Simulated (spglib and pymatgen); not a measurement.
Total pair distribution g(r) of the ideal crystal, all pairs weighted alike, broadened by a Gaussian of σ = 0.08 Å:

```
r (Å) | g(r)
      1.3 |  0.00
      1.4 |  0.01
      1.5 | ## 0.25
      1.6 | ############ 1.87
      1.7 | ############################## 4.87
      1.8 | ######################## 3.83
      1.9 | #### 0.72
      2.0 |  0.03
      2.1 |  0.00
      2.2 |  0.00
      2.3 |  0.05
      2.4 | ## 0.36
      2.5 | ### 0.53
      2.6 | # 0.16
      2.7 |  0.01
      2.8 |  0.04
      2.9 | #### 0.69
      3.0 | ################### 3.14
      3.1 | ############################ 4.51
      3.2 | ################ 2.67
      3.3 | ### 0.49
      3.4 |  0.02
      3.5 |  0.00
      3.6 |  0.00
      3.7 |  0.00
      3.8 |  0.00
      3.9 |  0.06
      4.0 | #### 0.72
      4.1 | ############# 2.09
      4.2 | ######### 1.44
      4.3 | ##### 0.88
      4.4 | ################ 2.62
      4.5 | ################# 2.77
      4.6 | ##### 0.81
      4.7 | # 0.24
      4.8 | #### 0.57
      4.9 | ## 0.37
      5.0 | # 0.14
      5.1 | ###### 0.91
      5.2 | ############# 2.04
      5.3 | ###### 0.98
      5.4 | ## 0.40
      5.5 | ##### 0.89
      5.6 | #### 0.67
      5.7 | ####### 1.18
      5.8 | ################# 2.77
      5.9 | ############ 2.00
      6.0 | ##### 0.85
```

**Question.** Pick the candidate that matches the pair distribution.
A) Nd2BC, C2/m (No. 12), a = 13.3106 Å, b = 3.6802 Å, c = 9.5723 Å, α = γ = 90.00°, β = 131.33°
B) NdEuB12, Fm-3m (No. 225), a = b = c = 8.2797 Å, α = β = γ = 90.00°
C) EuB2Rh3, P6/mmm (No. 191), a = b = 5.6116 Å, c = 2.9370 Å, α = β = 90.00°, γ = 120.00°
D) Nd2EuS4, I-42d (No. 122), a = b = 8.6415 Å, c = 8.6173 Å, α = β = γ = 90.00°

**Answer.** B, NdEuB12, Fm-3m (No. 225), a = b = c = 8.2797 Å, α = β = γ = 90.00°

Other candidates: EuB2Rh3, DFT-relaxed, Materials Project mp-21127; Nd2EuS4, DFT-relaxed, Materials Project mp-37693; Nd2BC, DFT-relaxed, Materials Project mp-864790.

Coordinates from mp-1220180 of the Materials Project (computed, not measured). Worked out with spglib and pymatgen to 0.01 Å.
